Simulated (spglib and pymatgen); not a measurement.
Film: YMoC2, Pnma (No. 62), a = 5.7034 Å, b = 3.3968 Å, c = 10.7528 Å, α = β = γ = 90.00°.

Substrate: AlN, P6₃mc (No. 186), a = b = 3.1286 Å, c = 5.0170 Å, α = β = 90.00°, γ = 120.00°; face (100).

Q: Find a small coincidence cell for low-index faces of YMoC2 on AlN (100), and its misfit.

A: This is not unique; one that fits is lattice matching after Zur and McGill, cells up to 250 Å², about 3 % in length and 1 % in angle, strain as put on the film; geometry alone, chemistry at the interface ignored.

```json
[
 {"film face": "(100)", "film meshes": "6", "substrate meshes": "14", "area (Å²)": "219.7", "side 1 (Å)": "10.03", "side 2 (Å)": "21.90", "angle (°)": "90.0", "strain 1 (%)": "-1.5", "strain 2 (%)": "+1.8"},
 {"film face": "(010)", "film meshes": "none", "substrate meshes": "–", "area (Å²)": "–", "side 1 (Å)": "–", "side 2 (Å)": "–", "angle (°)": "–", "strain 1 (%)": "–", "strain 2 (%)": "–"},
 {"film face": "(001)", "film meshes": "none", "substrate meshes": "–", "area (Å²)": "–", "side 1 (Å)": "–", "side 2 (Å)": "–", "angle (°)": "–", "strain 1 (%)": "–", "strain 2 (%)": "–"},
 {"film face": "(110)", "film meshes": "none", "substrate meshes": "–", "area (Å²)": "–", "side 1 (Å)": "–", "side 2 (Å)": "–", "angle (°)": "–", "strain 1 (%)": "–", "strain 2 (%)": "–"}
]
```

AlN: Coordinates from mp-661 of the Materials Project (computed, not measured).

The structure is the DFT-relaxed one (GGA, GGA+U or r2SCAN) of Materials Project entry mp-1189984. By spglib and pymatgen, symprec 0.01 Å.
